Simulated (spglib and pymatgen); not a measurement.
```cif
data_Ga16Ti8
_chemical_formula_sum 'Ti8 Ga16'
_space_group_name_H-M_alt 'I41/amd :1'
_space_group_IT_number 141
_space_group_name_Hall 'I 4bw 2bw -1bw'
_cell_length_a 3.90321
_cell_length_b 3.90321
_cell_length_c 24.25883
_cell_angle_alpha 90.000
_cell_angle_beta 90.000
_cell_angle_gamma 90.000
loop_
_atom_site_label
_atom_site_type_symbol
_atom_site_symmetry_multiplicity
_atom_site_Wyckoff_symbol
_atom_site_fract_x
_atom_site_fract_y
_atom_site_fract_z
_atom_site_occupancy
Ti1 Ti 8 e 0.00000 0.00000 0.42388 1
Ga1 Ga 8 e 0.00000 0.00000 0.08858 1
Ga2 Ga 8 e 0.00000 0.00000 0.24949 1
```

Do the factor-group analysis of the Γ-point phonons.

Point group 4/mmm, 12 atoms in the primitive cell, 36 modes. Γ = 3A1g + 3B1g + 6Eg + 3A2u + 3B2u + 6Eu. Acoustic: A2u + Eu. IR active: 2A2u + 5Eu. Raman active: 3A1g + 3B1g + 6Eg. Silent: 3B2u. (Labels as in phonopy's character tables, standard setting.)

Structure: Materials Project mp-571342, relaxed with DFT. Worked out with spglib and pymatgen to 0.01 Å.
